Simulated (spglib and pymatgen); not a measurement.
```yaml
crystal:
  lattice:
    - [3.98600, 0.00000, 0.00000]
    - [0.00000, 3.98498, 6.91968]
    - [0.00000, -3.98498, 6.91968]
  atoms:
    - { symbol: La, position: [0.00000, 0.84040, 0.84040] }
    - { symbol: Gd, position: [0.00000, 0.33180, 0.33180] }
    - { symbol: Gd, position: [0.50000, 0.41610, 0.91570] }
    - { symbol: Gd, position: [0.50000, 0.91570, 0.41610] }
    - { symbol: Cl, position: [0.00000, 0.06600, 0.06600] }
    - { symbol: Cl, position: [0.00000, 0.56680, 0.56680] }
    - { symbol: Cl, position: [0.50000, 0.19250, 0.67730] }
    - { symbol: Cl, position: [0.50000, 0.67730, 0.19250] }
    - { symbol: O, position: [0.50000, 0.74810, 0.74810] }
    - { symbol: O, position: [0.50000, 0.24870, 0.24870] }
    - { symbol: O, position: [0.00000, 0.00230, 0.49430] }
    - { symbol: O, position: [0.00000, 0.49430, 0.00230] }
```

Q: Compute the reciprocal basis b1, b2, b3 (a_i·b_j = 2π δ_ij).

A: rows in 1/Å:
```
 1.5763   0.0000   0.0000
 0.0000   0.7884   0.4540
 0.0000  -0.7884   0.4540
```

Zone volume 1.128 Å⁻³.

Q: Reduce the Γ-centred 6×4×4 Monkhorst–Pack mesh by symmetry and time reversal: how many points are left?

A: 28 of 96.

The structure is the DFT-relaxed one (GGA, GGA+U or r2SCAN) of Materials Project entry mp-1222917. Worked out with spglib and pymatgen to 0.01 Å.
